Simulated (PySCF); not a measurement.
Gas-phase reaction: ZrBr4 + 2 Cl2 ⇌ ZrCl4 + 2 Br2

Method: PySCF energies plus ideal-gas RRHO corrections (1 bar). † marks an energy on the PBE0/def2-TZVP geometry and frequencies. All species are closed-shell singlets. Zr: scalar-relativistic def2 core potential, no spin-orbit coupling. Br: all electrons, no relativistic terms.

```
level              ΔH°(298 K), kJ
-----------------  --------------
BLYP/def2-TZVP†              -171
M06-2X/def2-TZVP†            -148
PBE/def2-TZVP†               -158
PBE0/def2-QZVP†                 ?
LDA/def2-TZVP†                  ?
```

Fill in the missing entries.


- PBE0/def2-QZVP†, ΔH°(298 K), kJ: -159
- LDA/def2-TZVP†, ΔH°(298 K), kJ: -146
